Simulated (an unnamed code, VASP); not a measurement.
# Cross-check of H18C23S2N2O4F2 between VASP and the unnamed code, part 2 of 2

Aim: how closely do two programs agree when they are given the same cell, functional and k mesh? The structure shown is frame 80 of the unnamed code's trajectory.

VASP 6.6.1 and the unnamed code.

So far: Set-up; the unnamed code: dynamics, RPBE with D3(BJ).

## (3) VASP: single point, RPBE with D3(BJ)

Level of this step: RPBE with D3(BJ); plane waves and PAW (C, N, H, S, O, F) (VASP).

The same cell, functional, mesh and smearing now go to VASP, with its own data sets and cutoff.

Lines of VASP's logs that name or quote its potential files are left out.

Input file INCAR:

```
SYSTEM = H18C23S2N2O4F2
PREC = Accurate
ENCUT = 520
EDIFF = 1E-05
NELM = 100
ISMEAR = -1
SIGMA = 0.025
LREAL = Auto
ALGO = Fast
GGA = RP
IVDW = 12
NBANDS = 482
LORBIT = 11
LWAVE = .FALSE.
LCHARG = .FALSE.
ISIF = 2
```

Input file POSCAR:

```
H18C23S2N2O4F2
1.0
   12.3000000000      0.0000000000      0.0000000000
    0.0000000000     12.7825300000      0.0000000000
    0.0000000000      0.0000000000     13.2020800000
C N H S O F
92 8 72 8 16 8
Direct
    0.9977073171      0.9988812856      0.0059005854
    0.1005203252      0.0555602060      0.0043705234
    0.0977967480      0.1683000157      0.0041357119
    0.0002113821      0.2228353855      0.0013255487
    0.9987804878      0.3328136136      0.9961596960
    0.0985365854      0.3899306319      0.9996667192
    0.0980081301      0.4970064612      0.9955537309
    0.9987560976      0.5552343707      0.9980533370
    0.9992845528      0.6693354133      0.9958415644
    0.0969918699      0.7226973064      0.9994243331
    0.1013658537      0.8328632908      0.9980457625
    0.9986504065      0.8888224788      0.9995682499
    0.1998373984      0.0005397992      0.0018481936
    0.2977235772      0.0578132811      0.0004847721
    0.3008943089      0.1694421996      0.0014770400
    0.1984065041      0.2220921836      0.0020754305
    0.1984065041      0.3331813029      0.0021814744
    0.2987235772      0.3885068136      0.0065444233
    0.3015853659      0.4983364013      0.0069988971
    0.2003170732      0.5569007074      0.9970231963
    0.1979756098      0.6649857266      0.0026359483
    0.3000406504      0.7226738369      0.0010831627
    0.2995853659      0.8343340481      0.0023102420
    0.2003739837      0.8876881181      0.0058096906
    0.3999512195      0.0019636175      0.9990380304
    0.4991463415      0.0552316325      0.9956824985
    0.4987560976      0.1640442072      0.9992576927
    0.3991219512      0.2224676961      0.0034842994
    0.4011707317      0.3334003519      0.0082335511
    0.4989105691      0.3879904839      0.0127707149
[... 168 atom lines left out ...]
    0.3418617886      0.6673170335      0.6749693988
    0.6765447154      0.5470747966      0.6682810587
    0.8575121951      0.5773426700      0.7512679820
    0.1075284553      0.8028222895      0.7666140487
    0.3381056911      0.8334500291      0.7711890854
    0.7167967480      0.8574984764      0.7589485899
```

Input file KPOINTS:

```
Automatic mesh
0
Gamma
1 1 1
0 0 0
```

Potentials, in the order of the species: C, N, H, S, O and F (PBE family, release 64).

On the command line:

```bash
> export OMP_NUM_THREADS=5
> mpirun -np 1 vasp_gam
```

Numbers of over 12 decimals in the logs are rounded to 6 here.

What it wrote:

```text
[banner, memory and clock lines left out]
running    1 mpi-ranks, on    1 nodes
[...]
Offloading initialized ...    1 GPUs detected
[...]
|                                                                             |
|               ----> ADVICE to this user running VASP <----                  |
|                                                                             |
|     You enforced a specific xc type in the INCAR file but a different       |
|     [... a line on the potential file left out ...]
|     I HOPE YOU KNOW WHAT YOU ARE DOING!                                     |
|                                                                             |

 LDA part: xc-table for (Slater+PW92), standard interpolation
 POSCAR, INCAR and KPOINTS ok, starting setup
[...]
entering main loop
       N       E                     dE             d eps       ncg     rms          rms(c)
DAV:   1     0.573816357670E+04    0.57382E+04   -0.37560E+05   972   0.135E+03
DAV:   2    -0.780233046987E+03   -0.65184E+04   -0.62098E+04  1238   0.329E+02
DAV:   3    -0.138864339554E+04   -0.60841E+03   -0.60102E+03  1168   0.104E+02
DAV:   4    -0.140443114828E+04   -0.15788E+02   -0.15692E+02  1208   0.181E+01
[...]
RMM:  16    -0.129077041365E+04    0.10406E-06   -0.56162E-04  1236   0.239E-02    0.140E-02
RMM:  17    -0.129077041259E+04    0.10510E-05   -0.11798E-04  1118   0.114E-02    0.576E-03
RMM:  18    -0.129077041315E+04   -0.55114E-06   -0.21716E-05   933   0.513E-03
   1 F= -.13418913E+04 E0= -.13418913E+04  d E =-.592325E-11
```

Parts of OUTCAR (step 3):

```text
  FREE ENERGIE OF THE ION-ELECTRON SYSTEM (eV)
  ---------------------------------------------------
  free  energy   TOTEN  =     -1341.8912672541 eV

  energy  without entropy=    -1341.8912672541  energy(sigma->0) =    -1341.89126725
```

The run ends at a pressure of 1.71 GPa, with forces up to 4.3 eV/Å.

## (4) Side by side

Known differences besides the potentials themselves: the cutoff is 420 eV in the unnamed code and 520 eV in VASP (PREC = Accurate, projectors in real space); the unnamed code makes its cores anew for this functional, VASP keeps those of its PBE data sets; VASP leaves aspherical gradient terms in its spheres out (LASPH is not set), the unnamed code keeps them. Total energies have different zeros and are not compared.

Forces on 10 of the 204 atoms, those with the largest forces and the largest differences (eV/Å; atoms numbered as in POSCAR):

```csv
atom,"unnamed code x, y, z","VASP x, y, z"
C7,"0.935, 3.229, 0.343","0.951, 3.248, 0.337"
C73,"-1.500, 2.062, 1.783","-1.508, 2.061, 1.784"
C75,"1.886, -1.501, 2.232","1.900, -1.505, 2.248"
C92,"0.039, 2.065, 2.384","0.012, 2.081, 2.391"
N98,"2.621, 0.085, 1.771","2.462, 0.209, 1.551"
H139,"-2.356, 0.976, -1.692","-2.375, 0.983, -1.704"
S175,"-0.494, -0.958, -4.316","-0.553, -1.306, -4.028"
O186,"-1.077, -0.249, 1.993","-0.789, -0.116, 1.482"
O191,"-1.510, 0.387, 0.680","-1.106, 0.239, 0.472"
O195,"0.273, 2.048, 1.606","0.220, 1.592, 1.432"
```

The forces differ by 77 meV/Å r.m.s., which is 8.9 % of the r.m.s. force of 0.86 eV/Å (both taken over all components).

## (5) What came out

| Item | Value |
| --- | --- |
| r.m.s. force difference (single point, RPBE with D3(BJ)) | 8.9 % of the r.m.s. force |

What this shows: The r.m.s. force difference is 8.9 % of the r.m.s. force (single point, RPBE with D3(BJ)), beyond the 3 % picked in this series as the mark of a large difference. What causes the difference of the single point, RPBE with D3(BJ) pair stays open here. Such differences can come from data sets, numerical settings and the points named under the comparisons, not from the functional's error against experiment.

[Lines on the potential files, build, host, timing and source positions are cut from VASP's logs without a mark.]

[Logs are printed without paths, hosts, clocks, repeated set-up lines and the standing remarks that a program may print on its own settings, such as how far it seeks lower states.]

[Hosts, paths, dates, database ids (printed as entryN), source tags and the programs' standing remarks are cut or masked in the printed files.]
